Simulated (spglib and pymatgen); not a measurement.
**K3Mn2O8 in P2₁/m**

Space group P2₁/m (No. 11); a = 7.9698 Å, b = 5.8750 Å, c = 9.9368 Å, α = γ = 90.00°, β = 111.50°

| atom | site | symmetry | x | y | z |
|---|---|---|---|---|---|
| K | 2e | m | 0.1475 | 0.2500 | 0.5416 |
| K | 2e | m | 0.6680 | 0.7500 | 0.0463 |
| K | 2e | m | 0.2045 | 0.7500 | 0.2129 |
| Mn | 2e | m | 0.9249 | 0.2500 | 0.1645 |
| Mn | 2e | m | 0.5527 | 0.2500 | 0.3496 |
| O | 2e | m | 0.4028 | 0.2500 | 0.4232 |
| O | 2e | m | 0.7534 | 0.2500 | 0.4755 |
| O | 4f | 1 | 0.5284 | 0.0242 | 0.2493 |
| O | 2e | m | 0.7201 | 0.2500 | 0.0353 |
| O | 2e | m | 0.0743 | 0.2500 | 0.0854 |
| O | 4f | 1 | 0.9498 | 0.0204 | 0.2677 |

Q: How many optical modes are there at Γ, of which symmetry, and which show in IR and Raman spectra?

A: Point group 2/m, 26 atoms in the primitive cell, 78 modes. Γ = 24Ag + 15Bg + 15Au + 24Bu. Acoustic: Au + 2Bu. IR active: 14Au + 22Bu. Raman active: 24Ag + 15Bg. Silent: none. (Labels as in phonopy's character tables, standard setting.)

Q: Can this crystal be polar, piezoelectric or chiral, and how many independent tensor components has it?

A: 
* **Point group**: 2/m
* **Centre of inversion**: yes
* **Chiral (Sohncke) group**: no
* **Spontaneous polarisation**: forbidden
* **Dielectric tensor**: 4 independent; non-zero ε11, ε22, ε33, ε13
* **Piezoelectric tensor**: all zero
* **Elastic tensor**: 13 independent; non-zero C11, C12, C13, C15, C22, C23, C25, C33, C35, C44, C46, C55, C66

(Cartesian frame: b along y, a along x; Voigt indices.)

Structure: Materials Project mp-1194415, relaxed with DFT. Worked out with spglib and pymatgen to 0.01 Å.
